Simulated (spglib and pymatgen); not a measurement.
Total pair distribution g(r) of the ideal crystal, all pairs weighted alike, broadened by a Gaussian of σ = 0.08 Å:

```
r (Å) | g(r)
      2.3 |  0.00
      2.4 | # 0.16
      2.5 | ########### 2.21
      2.6 | ############################## 6.28
      2.7 | ################## 3.75
      2.8 | ### 0.55
      2.9 | ##### 1.12
      3.0 | ################# 3.46
      3.1 | ########### 2.28
      3.2 | ## 0.32
      3.3 |  0.01
      3.4 |  0.00
      3.5 |  0.00
      3.6 |  0.00
      3.7 |  0.00
      3.8 |  0.00
      3.9 |  0.00
      4.0 |  0.01
      4.1 | # 0.30
      4.2 | ########### 2.23
      4.3 | ################# 3.48
      4.4 | ##### 1.14
      4.5 |  0.08
      4.6 |  0.00
      4.7 |  0.00
      4.8 | # 0.13
      4.9 | ######## 1.77
      5.0 | ######################### 5.13
      5.1 | ################ 3.44
      5.2 | ######### 1.80
      5.3 | ###### 1.24
      5.4 | # 0.22
      5.5 |  0.01
      5.6 |  0.00
      5.7 |  0.00
      5.8 |  0.01
      5.9 | # 0.15
      6.0 | ### 0.72
```

Problem. Which structure gives this pair distribution?
(A) Si3Rh5, Pbam (No. 55), a = 5.3504 Å, b = 10.2343 Å, c = 3.8697 Å, α = β = γ = 90.00°
(B) MnRh, Pm-3m (No. 221), a = b = c = 3.0275 Å, α = β = γ = 90.00°
(C) SiRh2, Pnma (No. 62), a = 5.4574 Å, b = 3.9259 Å, c = 7.3761 Å, α = β = γ = 90.00°
(D) SiRh, Pnma (No. 62), a = 5.5485 Å, b = 3.0880 Å, c = 6.3882 Å, α = β = γ = 90.00°

Solution. B, MnRh, Pm-3m (No. 221), a = b = c = 3.0275 Å, α = β = γ = 90.00°

Other candidates: SiRh, DFT-relaxed, Materials Project mp-818; Si3Rh5, DFT-relaxed, Materials Project mp-21012; SiRh2, DFT-relaxed, Materials Project mp-20418.

The structure is the DFT-relaxed one (GGA, GGA+U or r2SCAN) of Materials Project entry mp-417. (spglib and pymatgen; tolerance 0.01 Å.)
